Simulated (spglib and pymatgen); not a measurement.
An unreduced description of a crystal follows.

```yaml
crystal:
  lattice:
    - [-3.94273, -4.96881, -0.20616]
    - [-0.04459, -2.95127, -1.15782]
    - [7.00628, 2.41117, 2.26643]
  atoms:
    - { symbol: B, position: [0.95091, 0.46161, 0.38302] }
    - { symbol: B, position: [0.12267, 0.28985, 0.96890] }
    - { symbol: Co, position: [0.53679, 0.37573, 0.67596] }
    - { symbol: W, position: [0.53679, 0.57683, 0.37706] }
    - { symbol: W, position: [0.53679, 0.17463, 0.97486] }
```

Task: Determine the space group and list the independent atoms.

Result: Orthorhombic, point group mmm, Pearson symbol oI10; the primitive cell holds 5 atoms. Sites, in one of the equivalent choices of origin:

Space group Immm (No. 71); a = 3.1706 Å, b = 4.5440 Å, c = 7.0701 Å, α = β = γ = 90.00°

```tsv
atom	site	symmetry	x	y	z
Co	2a	mmm	0.0000	0.0000	0.0000
B	4h	m2m	0.0000	0.2071	0.5000
W	4j	mm2	0.0000	0.5000	0.2011
```

Structure: Materials Project mp-7573, relaxed with DFT. By spglib and pymatgen, symprec 0.01 Å.
